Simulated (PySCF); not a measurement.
Gas-phase reaction: 2 InH + C₄H₁₀ (n-butane) ⇌ In(CH₃)₃ + InCH₃

Method: PySCF energies plus ideal-gas RRHO corrections (1 bar). † marks an energy on the PBE0/def2-TZVP geometry and frequencies; other levels use their own. MP2 and CCSD(T) freeze the core. All species are closed-shell singlets. B3LYP is the form with VWN-RPA correlation. In: scalar-relativistic def2 core potential, no spin-orbit coupling. InH, InCH₃: computed as isolated molecules; such fragments, hydroxides, amides, oligomers or adducts are transient or little studied in the gas. MP2 isn't extrapolated to the basis-set limit. CCSD(T) isn't extrapolated to the basis-set limit.

```tsv
level	ΔH°(298 K), kJ
B3LYP/def2-TZVP†	-16
CCSD(T)/def2-SVP†	8
M06-2X/def2-TZVP†	(withheld)
MP2/def2-SVP†	(withheld)
MP2/def2-TZVPP†	-75
PBE/def2-SVP	-2
PBE0/def2-SVP†	-3
PBE0/def2-TZVP	(withheld)
LDA/def2-TZVP†	-54
ωB97M-V/def2-TZVP†	(withheld)
ωB97X-V/def2-TZVP†	-44
```

Task: What belongs in the gaps?

Result: 
- M06-2X/def2-TZVP†, ΔH°(298 K), kJ: -51
- MP2/def2-SVP†, ΔH°(298 K), kJ: -22
- PBE0/def2-TZVP, ΔH°(298 K), kJ: -36
- ωB97M-V/def2-TZVP†, ΔH°(298 K), kJ: -44
